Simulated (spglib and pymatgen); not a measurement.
```
CELL_PARAMETERS angstrom
      2.51255     1.45062    16.20057
     -2.51255     1.45062    16.20057
      0.00000    -2.90124    16.20057
ATOMIC_POSITIONS crystal
  Pr 0.00000 0.00000 0.00000
  Pr 0.92187 0.92187 0.92187
  Pr 0.07813 0.07813 0.07813
  Pr 0.84827 0.84827 0.84827
  Pr 0.15173 0.15173 0.15173
  Ni 0.50000 0.50000 0.50000
  Ni 0.74887 0.74887 0.74887
  Ni 0.25113 0.25113 0.25113
  Ni 0.66677 0.66677 0.66677
  Ni 0.33323 0.33323 0.33323
  Ni 0.58483 0.58483 0.58483
  Ni 0.41517 0.41517 0.41517
  Ni 0.87610 0.37770 0.37770
  Ni 0.12390 0.62230 0.62230
  Ni 0.37770 0.87610 0.37770
  Ni 0.62230 0.12390 0.62230
  Ni 0.37770 0.37770 0.87610
  Ni 0.62230 0.62230 0.12390
  Ni 0.96000 0.45905 0.45905
  Ni 0.04000 0.54095 0.54095
  Ni 0.45905 0.96000 0.45905
  Ni 0.54095 0.04000 0.54095
  Ni 0.45905 0.45905 0.96000
  Ni 0.54095 0.54095 0.04000
```

Q: Give it as an XYZ file.

A: 
```xyz
24
Lattice="2.5125 1.4506 16.2006 -2.5125 1.4506 16.2006 0.0000 -2.9012 16.2006" Properties=species:S:1:pos:R:3 pbc="T T T"
Pr     2.5125     1.4506    16.2006
Pr     0.0000     0.0000    44.8043
Pr     0.0000     0.0000     3.7974
Pr     0.0000     0.0000    41.2272
Pr     0.0000     0.0000     7.3745
Ni     0.0000     0.0000    24.3009
Ni     0.0000     0.0000    36.3962
Ni     0.0000     0.0000    12.2055
Ni     0.0000     0.0000    32.4060
Ni     0.0000     0.0000    16.1957
Ni     0.0000     0.0000    28.4239
Ni     0.0000     0.0000    20.1778
Ni     1.2523     0.7230    26.4312
Ni    -1.2523    -0.7230    22.1705
Ni    -1.2523     0.7230    26.4312
Ni     1.2523    -0.7230    22.1705
Ni     0.0000    -1.4460    26.4312
Ni     0.0000     1.4460    22.1705
Ni     1.2587     0.7267    30.4263
Ni    -1.2587    -0.7267    18.1754
Ni    -1.2587     0.7267    30.4263
Ni     1.2587    -0.7267    18.1754
Ni     0.0000    -1.4534    30.4263
Ni     0.0000     1.4534    18.1754
```

The structure is the DFT-relaxed one (GGA, GGA+U or r2SCAN) of Materials Project entry mp-1191011. Analysis: spglib and pymatgen, 0.01 Å.
